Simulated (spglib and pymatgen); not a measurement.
La(GeRh)$_{2}$ in I4/mmm

```cif
data_Ge4La2Rh4
_chemical_formula_sum 'La2 Ge4 Rh4'
_space_group_name_H-M_alt 'I4/mmm'
_space_group_IT_number 139
_space_group_name_Hall '-I 4 2'
_cell_length_a 4.19426
_cell_length_b 4.19426
_cell_length_c 10.60718
_cell_angle_alpha 90.000
_cell_angle_beta 90.000
_cell_angle_gamma 90.000
loop_
_atom_site_label
_atom_site_type_symbol
_atom_site_symmetry_multiplicity
_atom_site_Wyckoff_symbol
_atom_site_fract_x
_atom_site_fract_y
_atom_site_fract_z
_atom_site_occupancy
La1 La 2 a 0.00000 0.00000 0.00000 1
Ge1 Ge 4 e 0.00000 0.00000 0.37211 1
Rh1 Rh 4 d 0.00000 0.50000 0.25000 1
```

Question: What layers does a cut along (001) meet, and what is the surface unit cell?

Answer: Surface mesh 4.194 Å × 4.194 Å, angle 90.0°, area 17.59 Å². The stacking repeats (up to a lateral shift) every 5.304 Å. Layers (atoms within 0.1 Å grouped), per mesh:

| layer | height (Å) | atoms | gap to next (Å) |
|---|---|---|---|
| 1 | 0.00 | Ge | 1.30 |
| 2 | 1.30 | Rh2 | 1.30 |
| 3 | 2.59 | Ge | 1.36 |
| 4 | 3.95 | La | 1.36 |

Coordinates from mp-4562 of the Materials Project (computed, not measured). Worked out with spglib and pymatgen to 0.01 Å.
